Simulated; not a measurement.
Bond stretch in C2 (anion, charge -1), doublet. Each curve is given relative to its own lowest point near equilibrium.

| R / Å | A | B | C | D |
|---|---|---|---|---|
| 0.99 | 5.068 | 4.995 | 5.315 | 4.978 |
| 1.09 | 1.662 | 1.580 | 1.805 | 1.775 |
| 1.13 | 0.917 | 1.093 | 1.026 | 1.106 |
| 1.16 | 0.527 | 0.733 | 0.612 | 0.678 |
| 1.22 | 0.091 | 0.257 | 0.131 | 0.161 |
| 1.26 | 0.000 | 0.089 | 0.012 | 0.020 |
| 1.28 | 0.002 | 0.034 | 0.000 | 0.000 |
| 1.33 | 0.115 | 0.000 | 0.081 | 0.078 |
| 1.39 | 0.409 | 0.136 | 0.337 | 0.361 |
| 1.44 | 0.745 | 0.633 | 0.641 | 0.695 |
| 1.53 | 1.454 | 1.604 | — | 1.359 |
| 1.69 | 2.664 | 3.758 | — | 2.443 |
| 1.90 | 4.210 | 5.022 | — | 3.214 |
| 2.07 | 5.268 | 5.704 | — | 3.666 |
| 2.22 | 5.990 | 6.144 | — | 3.973 |
| 2.52 | 6.793 | 6.744 | — | 4.407 |
| 2.76 | 7.130 | 7.054 | — | 4.627 |
| 3.10 | 7.419 | 7.332 | — | 4.818 |
| 3.41 | 7.571 | 7.482 | — | 4.919 |
| 3.82 | 7.679 | 7.597 | — | 5.000 |
| 4.32 | 7.732 | 7.673 | — | 5.056 |
| 5.00 | 7.737 | 7.724 | — | 5.098 |

Energies in eV.

Question: Which curve belongs to which method? The methods are FIC MRCISD+Q on CASSCF(9,8)/aug-cc-pVTZ, frozen core run with an electronic-structure code; UHF/aug-cc-pVTZ; unrestricted PBE/aug-cc-pVTZ; MP2 on UHF/aug-cc-pVTZ, frozen core run with an electronic-structure code.

Answer: A is UKS-PBE; B is UMP2; C is MRCISD+Q; D is UHF.

Dashes: no converged value, or the column stops at the first point that the program doubted or that broke a chosen test of continuity, which isn't proof of a fault.

The unrestricted solution behind UKS-PBE changes between 2.22 and 2.52 Å, which can leave a kink. The unrestricted determinant behind UKS-PBE is spin-contaminated at 2.07 to 5.00 Å (<S²> up to 2.8, against 0.75 for a pure doublet). Where the anion isn't bound against loss of the electron, the finite basis alone holds it. The unrestricted solution behind UMP2, UHF changes between 1.53 and 1.69 Å, which can leave a kink. The unrestricted determinant behind UMP2, UHF is spin-contaminated at 1.44 to 5.00 Å (<S²> up to 2.8, against 0.75 for a pure doublet). The natural occupations jump between 1.44 and 1.53 Å in the active space behind MRCISD+Q.
